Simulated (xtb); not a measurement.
Input for xtb: GFN1-xTB on C3H8O (SMILES CC(C)O).

```
$ xtb mol.xyz --gfn 1 --sp --chrg 0 --uhf 0
12

C      1.23335577    -0.42652530    -0.21717848
C     -0.13000833     0.19828729    -0.48228772
C     -1.19306377    -0.28765009     0.49403715
O     -0.04920578     1.62676928    -0.48554034
H      1.19152090    -1.51418699    -0.30605159
H      1.57461491    -0.18770492     0.79488558
H      1.97015330    -0.04780230    -0.92590786
H     -0.44244830    -0.04849909    -1.50003006
H     -1.32026682    -1.37042055     0.43013842
H     -0.90859377    -0.04563042     1.52276017
H     -2.15082879     0.18810564     0.28204077
H      0.22477068     1.91525744     0.39313395
```

Output:

```
[...]
           -------------------------------------------------
          |                Calculation Setup                |
           -------------------------------------------------



           -------------------------------------------------
          |                 G F N 1 - x T B                 |
           -------------------------------------------------

        Reference                      10.1021/acs.jctc.7b00118
      * Hamiltonian:
        H0-scaling (s, p, d)           1.850000    2.250000    2.000000
        zeta-weighting                 0.000000
      * Dispersion:
        s8                             2.400000
        a1                             0.630000
        a2                             5.000000
        s9                             0.000000
      * Repulsion:
        kExp                           1.500000
        rExp                           1.000000
      * Coulomb:
        alpha                          2.000000
        third order                    atomic
        anisotropic                    false
      * Halogen bond correction:
        rad-scale                      1.300000
        damping                        0.440000


          ...................................................
          :                      SETUP                      :
          :.................................................:
          :  # basis functions                  32          :
          :  # atomic orbitals                  32          :
          :  # shells                           24          :
          :  # electrons                        26          :
          :  # halogen bonds                     0          :
          :  max. iterations                   250          :
          :  Hamiltonian                  GFN1-xTB          :
          :  restarted?                      false          :
          :  GBSA solvation                  false          :
          :  PC potential                    false          :
          :  electronic temp.          300.0000000     K    :
          :  accuracy                    1.0000000          :
          :  -> integral cutoff          0.2500000E+02      :
          :  -> integral neglect         0.1000000E-07      :
          :  -> SCF convergence          0.1000000E-05 Eh   :
          :  -> wf. convergence          0.2000000E-04 e    :
          :  Broyden damping             0.4000000          :
          :  net charge                          0          :
          :  unpaired electrons                  0          :
          ...................................................

 iter      E             dE          RMSdq      gap      omega  full diag
   1    -15.4943405 -0.154943E+02  0.731E+00    8.33       0.0  T
   2    -15.5273058 -0.329654E-01  0.441E+00    8.71       1.0  T
   3    -15.5278402 -0.534418E-03  0.638E-01    8.85       1.0  T
   4    -15.5280235 -0.183244E-03  0.972E-02    8.86       1.0  T
   5    -15.5280508 -0.273262E-04  0.676E-03    8.84       4.3  T
   6    -15.5280510 -0.205518E-06  0.208E-03    8.84      13.9  T
   7    -15.5280510 -0.151098E-07  0.271E-04    8.84     106.3  T
   8    -15.5280510 -0.400396E-09  0.277E-05    8.84    1042.7  T
   9    -15.5280510 -0.293454E-11  0.617E-06    8.84    4680.5  T

   *** convergence criteria satisfied after 9 iterations ***

         #    Occupation            Energy/Eh            Energy/eV
      -------------------------------------------------------------
         1        2.0000           -0.7688896             -20.9226
       ...           ...                  ...                  ...
         7        2.0000           -0.5535554             -15.0630
         8        2.0000           -0.5351242             -14.5615
         9        2.0000           -0.5164869             -14.0543
        10        2.0000           -0.5073922             -13.8068
        11        2.0000           -0.5019595             -13.6590
        12        2.0000           -0.4708948             -12.8137
        13        2.0000           -0.4571035             -12.4384 (HOMO)
        14                         -0.1323977              -3.6027 (LUMO)
        15                         -0.1270046              -3.4560
        16                         -0.1147939              -3.1237
        17                         -0.0854602              -2.3255
        18                         -0.0667681              -1.8169
       ...                                ...                  ...
        32                          0.4664421              12.6925
      -------------------------------------------------------------
                  HL-Gap            0.3247059 Eh            8.8357 eV
             Fermi-level           -0.2947506 Eh           -8.0206 eV

 SCC (total)                   0 d,  0 h,  0 min,  0.014 sec
 SCC setup                      ...        0 min,  0.000 sec (  1.458%)
 Dispersion                     ...        0 min,  0.000 sec (  0.587%)
 classical contributions        ...        0 min,  0.000 sec (  0.314%)
 integral evaluation            ...        0 min,  0.004 sec ( 24.738%)
 iterations                     ...        0 min,  0.003 sec ( 23.336%)
 molecular gradient             ...        0 min,  0.007 sec ( 47.466%)
 printout                       ...        0 min,  0.000 sec (  1.917%)

         :::::::::::::::::::::::::::::::::::::::::::::::::::::
         ::                     SUMMARY                     ::
         :::::::::::::::::::::::::::::::::::::::::::::::::::::
         :: total energy             -15.366522089818 Eh    ::
         :: gradient norm              0.023954798696 Eh/a0 ::
         :: HOMO-LUMO gap              8.835696848262 eV    ::
         ::.................................................::
         :: SCC energy               -15.528051037912 Eh    ::
         :: -> electrostatic           0.045355108958 Eh    ::
         :: repulsion energy           0.164684723246 Eh    ::
         :: dispersion energy         -0.003155775153 Eh    ::
         :: halogen bond corr.         0.000000000000 Eh    ::
         :: add. restraining           0.000000000000 Eh    ::
         :: total charge               0.000000000000 e     ::
         :::::::::::::::::::::::::::::::::::::::::::::::::::::

           -------------------------------------------------
          |                Property Printout                |
           -------------------------------------------------

    * Orbital Energies and Occupations

         #    Occupation            Energy/Eh            Energy/eV
      -------------------------------------------------------------
         1        2.0000           -0.7688896             -20.9226
         2        2.0000           -0.6665595             -18.1380
         3        2.0000           -0.6397293             -17.4079
         4        2.0000           -0.6355880             -17.2952
         5        2.0000           -0.5821678             -15.8416
         6        2.0000           -0.5722815             -15.5726
         7        2.0000           -0.5535554             -15.0630
         8        2.0000           -0.5351242             -14.5615
         9        2.0000           -0.5164869             -14.0543
        10        2.0000           -0.5073922             -13.8068
        11        2.0000           -0.5019595             -13.6590
        12        2.0000           -0.4708948             -12.8137
        13        2.0000           -0.4571035             -12.4384 (HOMO)
        14                         -0.1323977              -3.6027 (LUMO)
        15                         -0.1270046              -3.4560
        16                         -0.1147939              -3.1237
        17                         -0.0854602              -2.3255
Note: The following floating-point exceptions are signalling: IEEE_DENORMAL
normal termination of xtb
        18                         -0.0667681              -1.8169
        19                         -0.0589703              -1.6047
        20                         -0.0520360              -1.4160
        21                         -0.0512543              -1.3947
        22                          0.0671884               1.8283
        23                          0.1001344               2.7248
        24                          0.1189941               3.2380
       ...                                ...                  ...
        32                          0.4664421              12.6925
      -------------------------------------------------------------
                  HL-Gap            0.3247059 Eh            8.8357 eV
             Fermi-level           -0.2947506 Eh           -8.0206 eV

  Mulliken/CM5 charges         n(s)   n(p)   n(d)
     1C    -0.11287 -0.25980   1.018  3.095  0.000
     2C     0.22611  0.17421   1.013  2.761  0.000
     3C    -0.11288 -0.25980   1.018  3.095  0.000
     4O    -0.56783 -0.78035   1.698  4.870  0.000
     5H     0.03122  0.08316   0.969  0.000  0.000
     6H     0.02780  0.08111   0.972  0.000  0.000
     7H     0.04332  0.09707   0.957  0.000  0.000
     8H     0.02965  0.09696   0.970  0.000  0.000
     9H     0.03122  0.08316   0.969  0.000  0.000
    10H     0.02780  0.08111   0.972  0.000  0.000
    11H     0.04332  0.09707   0.957  0.000  0.000
    12H     0.33315  0.50610   0.667  0.000  0.000

Wiberg/Mayer (AO) data.
largest (>0.10) Wiberg bond orders for each atom

 ---------------------------------------------------------------------------
     #   Z sym  total        # sym  WBO       # sym  WBO       # sym  WBO
 ---------------------------------------------------------------------------
     1   6 C    3.996 --     2 C    1.001     6 H    0.986     5 H    0.986
                             7 H    0.985
     2   6 C    3.918 --     3 C    1.001     1 C    1.001     8 H    0.972
                             4 O    0.946
     3   6 C    3.996 --     2 C    1.001    10 H    0.986     9 H    0.986
                            11 H    0.985
     4   8 O    1.920 --     2 C    0.946    12 H    0.886
     5   1 H    1.004 --     1 C    0.986
     6   1 H    1.005 --     1 C    0.986
     7   1 H    1.007 --     1 C    0.985
     8   1 H    1.015 --     2 C    0.972
     9   1 H    1.004 --     3 C    0.986
    10   1 H    1.005 --     3 C    0.986
    11   1 H    1.007 --     3 C    0.985
    12   1 H    0.900 --     4 O    0.886
 ---------------------------------------------------------------------------

Topologies differ in total number of bonds
Writing topology from bond orders to xtbtopo.mol

 dipole moment from electron density (au)
     X       Y       Z
   0.2008  -0.5318   0.7892  total (Debye):    2.472


           -------------------------------------------------
          | TOTAL ENERGY              -15.366522089818 Eh   |
          | GRADIENT NORM               0.023954798696 Eh/α |
          | HOMO-LUMO GAP               8.835696848262 eV   |
           -------------------------------------------------

------------------------------------------------------------------------
------------------------------------------------------------------------
 total:
 SCF:
```

The run finished.

Cost: around 0.07 core-seconds (rough).
